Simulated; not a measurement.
# Residual resistivity of an alloy: W(100) with 4 layers of random W-Nb, 2x2, part 2 of 2

How strongly does chemical disorder scatter in W(100) with 4 layers of random W-Nb, 2x2?

unnamed code; plane-wave DFT, PBE, PAW files; ballistic transport by layer matching (Landauer), zero bias; PAW set soft_1.

So far. Step 3 (With 8 alloy layers): Over the solved energies the transmission per spin lies between 2.30 and 2.58, out of 5.45 channels of the lead on average (up to 5.66).

## Step 4: With 12 alloy layers

In 12 layers a share of 0.75 of the sites is given to Nb at random. A fresh draw is used; the growth of the resistance with length is what counts.

System of this step: W(100) with 12 layers of random W-Nb, 2x2. The cell holds 88 atoms: 52 W and 36 Nb. Cell: a = 6.330 Å, b = 6.330 Å, c = 34.813 Å, α = 90.0°, β = 90.0°, γ = 90.0°. It derives from W. Regions: lead, 40 atoms (40 W); scattering region, 48 atoms (36 Nb and 12 W). The structure is stacked along c, and the current runs across the ab planes.

Contents of input.yaml:

```yaml
crystal:
  lattice:
    - [6.3296, 0.0, 0.0]
    - [0.0, 6.3296, 0.0]
    - [0.0, 0.0, 34.8128]
  atoms:
    - { symbol: W, position: [0.0, 0.0, 0.0227272727] }
    - { symbol: W, position: [0.0, 0.5, 0.0227272727] }
    - { symbol: W, position: [0.5, 0.0, 0.0227272727] }
    - { symbol: W, position: [0.5, 0.5, 0.0227272727] }
    - { symbol: W, position: [0.25, 0.25, 0.0681818182] }
    - { symbol: W, position: [0.25, 0.75, 0.0681818182] }
    - { symbol: W, position: [0.75, 0.25, 0.0681818182] }
    - { symbol: W, position: [0.75, 0.75, 0.0681818182] }
    - { symbol: W, position: [0.0, 0.0, 0.1136363636] }
    - { symbol: W, position: [0.0, 0.5, 0.1136363636] }
    - { symbol: W, position: [0.5, 0.0, 0.1136363636] }
    - { symbol: W, position: [0.5, 0.5, 0.1136363636] }
    - { symbol: W, position: [0.25, 0.25, 0.1590909091] }
    - { symbol: W, position: [0.25, 0.75, 0.1590909091] }
    - { symbol: W, position: [0.75, 0.25, 0.1590909091] }
    - { symbol: W, position: [0.75, 0.75, 0.1590909091] }
    - { symbol: W, position: [0.0, 0.0, 0.2045454545] }
    - { symbol: W, position: [0.0, 0.5, 0.2045454545] }
    - { symbol: W, position: [0.5, 0.0, 0.2045454545] }
    - { symbol: W, position: [0.5, 0.5, 0.2045454545] }
    - { symbol: Nb, position: [0.25, 0.25, 0.25] }
    - { symbol: Nb, position: [0.25, 0.75, 0.25] }
    - { symbol: Nb, position: [0.75, 0.25, 0.25] }
    - { symbol: Nb, position: [0.75, 0.75, 0.25] }
    - { symbol: Nb, position: [0.0, 0.0, 0.2954545455] }
    - { symbol: Nb, position: [0.0, 0.5, 0.2954545455] }
    - { symbol: W, position: [0.5, 0.0, 0.2954545455] }
    - { symbol: Nb, position: [0.5, 0.5, 0.2954545455] }
    - { symbol: Nb, position: [0.25, 0.25, 0.3409090909] }
    - { symbol: Nb, position: [0.25, 0.75, 0.3409090909] }
    - { symbol: Nb, position: [0.75, 0.25, 0.3409090909] }
    - { symbol: Nb, position: [0.75, 0.75, 0.3409090909] }
    - { symbol: Nb, position: [0.0, 0.0, 0.3863636364] }
    - { symbol: W, position: [0.0, 0.5, 0.3863636364] }
    - { symbol: Nb, position: [0.5, 0.0, 0.3863636364] }
    - { symbol: Nb, position: [0.5, 0.5, 0.3863636364] }
    - { symbol: Nb, position: [0.25, 0.25, 0.4318181818] }
    - { symbol: Nb, position: [0.25, 0.75, 0.4318181818] }
    - { symbol: Nb, position: [0.75, 0.25, 0.4318181818] }
    - { symbol: Nb, position: [0.75, 0.75, 0.4318181818] }
    - { symbol: Nb, position: [0.0, 0.0, 0.4772727273] }
    - { symbol: Nb, position: [0.0, 0.5, 0.4772727273] }
    - { symbol: Nb, position: [0.5, 0.0, 0.4772727273] }
    - { symbol: W, position: [0.5, 0.5, 0.4772727273] }
    - { symbol: W, position: [0.25, 0.25, 0.5227272727] }
    - { symbol: Nb, position: [0.25, 0.75, 0.5227272727] }
    - { symbol: W, position: [0.75, 0.25, 0.5227272727] }
    - { symbol: W, position: [0.75, 0.75, 0.5227272727] }
    - { symbol: Nb, position: [0.0, 0.0, 0.5681818182] }
    - { symbol: Nb, position: [0.0, 0.5, 0.5681818182] }
    - { symbol: Nb, position: [0.5, 0.0, 0.5681818182] }
    - { symbol: Nb, position: [0.5, 0.5, 0.5681818182] }
    - { symbol: Nb, position: [0.25, 0.25, 0.6136363636] }
    - { symbol: Nb, position: [0.25, 0.75, 0.6136363636] }
    - { symbol: Nb, position: [0.75, 0.25, 0.6136363636] }
    - { symbol: Nb, position: [0.75, 0.75, 0.6136363636] }
    - { symbol: W, position: [0.0, 0.0, 0.6590909091] }
    - { symbol: W, position: [0.0, 0.5, 0.6590909091] }
    - { symbol: Nb, position: [0.5, 0.0, 0.6590909091] }
    - { symbol: W, position: [0.5, 0.5, 0.6590909091] }
    - { symbol: Nb, position: [0.25, 0.25, 0.7045454545] }
    - { symbol: W, position: [0.25, 0.75, 0.7045454545] }
    - { symbol: Nb, position: [0.75, 0.25, 0.7045454545] }
    - { symbol: Nb, position: [0.75, 0.75, 0.7045454545] }
    - { symbol: W, position: [0.0, 0.0, 0.75] }
    - { symbol: Nb, position: [0.0, 0.5, 0.75] }
    - { symbol: W, position: [0.5, 0.0, 0.75] }
    - { symbol: Nb, position: [0.5, 0.5, 0.75] }
    - { symbol: W, position: [0.25, 0.25, 0.7954545455] }
    - { symbol: W, position: [0.25, 0.75, 0.7954545455] }
    - { symbol: W, position: [0.75, 0.25, 0.7954545455] }
    - { symbol: W, position: [0.75, 0.75, 0.7954545455] }
    - { symbol: W, position: [0.0, 0.0, 0.8409090909] }
    - { symbol: W, position: [0.0, 0.5, 0.8409090909] }
    - { symbol: W, position: [0.5, 0.0, 0.8409090909] }
    - { symbol: W, position: [0.5, 0.5, 0.8409090909] }
    - { symbol: W, position: [0.25, 0.25, 0.8863636364] }
    - { symbol: W, position: [0.25, 0.75, 0.8863636364] }
    - { symbol: W, position: [0.75, 0.25, 0.8863636364] }
    - { symbol: W, position: [0.75, 0.75, 0.8863636364] }
    - { symbol: W, position: [0.0, 0.0, 0.9318181818] }
    - { symbol: W, position: [0.0, 0.5, 0.9318181818] }
    - { symbol: W, position: [0.5, 0.0, 0.9318181818] }
    - { symbol: W, position: [0.5, 0.5, 0.9318181818] }
    - { symbol: W, position: [0.25, 0.25, 0.9772727273] }
    - { symbol: W, position: [0.25, 0.75, 0.9772727273] }
    - { symbol: W, position: [0.75, 0.25, 0.9772727273] }
    - { symbol: W, position: [0.75, 0.75, 0.9772727273] }
kpoints:
  mp_grid: { grid: [4, 4, 1] }
hamiltonian:
  xc: pbe
  pseudopotentials: { kind: paw, paw: { folder: soft_1 } }
scf:
  occupations: { method: fermi_dirac, width: 0.1 }
output:
  transmission: { leads: [[0, 4]], kmesh: [8, 8], e_range: [-0.05, 0.05], de: 0.05 }
  write_potential: true
  write_density: true
  volumetric_format: npy
```

Started as:

```sh
dft run input.yaml --threads 4 --pin off --max-ram 15360MiB --backend cpu --events-out ev --progress --plain --runs-dir out
```

Numbers of over 12 decimals in the logs are rounded to 6 here.

What it wrote:

```text
[...]
Crystal: 88 atoms, lattice volume = 1394.734 Å³
Basis set: ecut = 420 eV, 27305 PW (Γ)
Bands: 718, of which v1, the nominal top of the filled ones, is band 598 counted from 1 (597 counted from 0)
Symmetry: 1 space group operations
[...]
k-points: 10 of 16 (time reversal used)
[...]
SCF iter   1: F=—  HF=-704059.878974 eV  |F-HF|=—  |Δ(HF+E_count)|=         —  Δρ=1.13e-1  dr2=7.74e3  ethr=3.10e-3  ⟨swp⟩=5.5  Hψ=26945  notcnv=0  defer=61
[...]
SCF iter  12: F=-703948.771710 eV  HF=-703948.771710 eV  |F-HF|=8.15e-9  |Δ(HF+E_count)|=   3.49e-9  Δρ=2.30e-7  dr2=8.74e-9  ethr=8.36e-12  ⟨swp⟩=10.6  Hψ=17525  notcnv=0
SCF 1 converged in 12 iterations: F = -703948.771710 eV  dr2 = 8.74e-9
[...]
transmission: 192 of 1904 steps passed
transmission: 384 of 1904 steps passed
[...]
transmission: 1904 of 1904 steps passed
SCF converged after 12 iterations
Free energy (F): -703948.771710 eV
[...]
Internal energy: -703947.061039 eV  (E = F + TS)
E sigma→0 (E₀):  -703947.916375 eV
Entropy (-TS):   -1.710671 eV (-19.439 meV/atom)
Fermi energy:    21.564793 eV
[...]
--- Band table (eV; the first three rows and the last of 10) ---
  k-point 0: bands = [... 594 lower, 21.8913, 21.8939, 21.9108, 21.9237, 21.9296, 21.9520, 21.9539, 21.9808, ... 116 higher]
  k-point 1: bands = [... 594 lower, 21.7063, 21.7149, 21.8226, 21.8562, 21.8653, 21.8792, 21.8919, 21.9204, ... 116 higher]
  k-point 2: bands = [... 594 lower, 21.4506, 21.4629, 21.4809, 21.5147, 21.5252, 21.5456, 21.5682, 21.5729, ... 116 higher]
  k-point 9: bands = [... 594 lower, 20.7409, 20.7488, 20.7833, 20.8251, 20.8386, 20.8587, 20.8615, 20.8725, ... 116 higher]
--- Transmission ---
  basis      : 349 plane waves across, 56 finite elements along
  points     : 34, standing for a mesh of 8 x 8
[...]
channels       : 5.281250e0 a spin
[...]
slowest decay  : 0.0365 /Å at (0.5000, 0.5000)
  junction   : crystal 0 to crystal 0, 0.70 to 33.93 Å
    transmission   : 2.276967e0 a spin
[...]
```

The job ended after 31 min (4 threads of Arm Neoverse V1, shared host; peak memory 8.2 GiB).

Numbers from this step:

- free energy: -703948.7717 eV
- energy at zero smearing: -703947.9164 eV
- Fermi energy: 21.56 eV
- transmission per spin nearest the Fermi level: 2.277
- open channels per spin nearest the Fermi level: 5.281
- step of the lead's potential: 10.2 meV

Per spin. The transmission, zone mean by energy, zero at the Fermi level:

```tsv
energy (eV)	transmission, zone mean
-0.0500	2.42
0.0000	2.28
0.0500	2.14
```

Over the solved energies the transmission per spin lies between 2.14 and 2.42, out of 5.32 channels of the lead on average (up to 5.78).

## Step 5: Resistance against length

This step: plane-wave DFT, PBE, PAW files; ballistic transport by layer matching (Landauer), zero bias; residual resistivity from the slope of the area resistance, atoms on the host's lattice; PAW set soft_1.

Numbers from this step:

* resistivity: 47.06 µΩ cm
* intercept: 0.4635 fΩ m²
* scatter about the fit: 0.08312 fΩ m²

Resistance, by row:

```tsv
run	length (Å)	T	channels N	RA (fΩ m²)
n4	6.33	3.075	5.281	0.7027
n8	12.66	2.432	5.448	1.177
n12	18.99	2.278	5.323	1.298
```

The area resistance by length of the alloy:

```tsv
length of the alloy (Å)	area resistance (fΩ m²)
6.33	0.703
12.66	1.18
18.99	1.30
```

The area resistance goes from 0.70 to 1.3 fΩ m² between 6.3 and 19.0 Å, a slope of 47 µΩ cm.

By hand from the end points: (1.298 − 0.7027) fΩ m² / (18.99 − 6.33) Å = 47 µΩ cm, since 1 fΩ m² per Å is 1000 µΩ cm.

## Step 6: Summary of results

```yaml
resistivity_from_the_slope: 47.1 µΩ cm
area_resistance_over_6p33_a: 0.703 fΩ m²
area_resistance_over_12p7_a: 1.18 fΩ m²
area_resistance_over_19p0_a: 1.30 fΩ m²
```

What this shows: The slope gives 47 µΩ cm. The points scatter by 0.083 fΩ m² about the line, with one random draw a length in a 2x2 cell, so the slope is a rough value. The lead's own channel count moves between the runs (5.28, 5.45 and 5.32), which shifts RA and the slope too. Read with a model of isotropic scattering on a spherical Fermi surface and the lead's 1.0×10¹⁵ S/m², this slope means a mean free path near 16 Å (a rough figure, since the alloy's own channel count differs); over these lengths the model's slope is 1.03 times its bulk resistivity, which would be 46 µΩ cm. The atoms sit on the host's lattice, so scattering by size misfit is left out. Spin-orbit coupling is left out, which matters for W.

[Logs are printed without paths, hosts, clocks, repeated set-up lines and the standing remarks that a program may print on its own settings, such as how far it seeks lower states.]

[Hosts, paths, dates, database ids (printed as entryN), source tags and the programs' standing remarks are cut or masked in the printed files.]
